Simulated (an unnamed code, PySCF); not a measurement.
Bond stretch in NaH, singlet.

Levels: RKS-B3LYP/3-21G = restricted B3LYP/3-21G (PySCF); UMP2 = unnamed code with MP2 on UHF/cc-pVTZ, frozen core; FCI = full CI/cc-pVTZ, frozen core in the unnamed code.

Energies relative to the lowest point of each curve near equilibrium, in kcal/mol:

| R / Å | RKS-B3LYP/3-21G | UMP2 |
|---|---|---|
| 1.41 | 21.8 | 25.9 |
| 1.53 | 10.8 | 12.9 |
| 1.63 | 5.2 | 6.2 |
| 1.67 | 3.6 | 4.4 |
| 1.81 | 0.5 | 0.7 |
| 2.23 | 4.2 | 4.0 |
| 2.84 | 21.1 | 26.8 |
| 3.45 | 37.4 | 34.6 |
| 4.23 | 52.8 | 37.2 |
| 5.17 | 64.5 | 37.8 |
| 5.64 | 68.4 | 37.8 |
| 7.61 | 76.1 | 37.9 |

Problem. What does FCI give at the same points?

Solution. 1.41: 25.9; 1.53: 13.0; 1.63: 6.4; 1.67: 4.5; 1.81: 0.8; 2.23: 3.6; 2.84: 18.8; 3.45: 32.3; 4.23: 40.9; 5.17: 43.4; 5.64: 43.6; 7.61: 43.8 (kcal/mol).

The restricted form behind RKS-B3LYP/3-21G keeps the bonding electrons paired and can't separate into open-shell fragments. The unrestricted determinant behind UMP2 is spin-contaminated at 2.37 to 7.61 Å (<S²> up to 1.0, against 0.00 for a pure singlet).
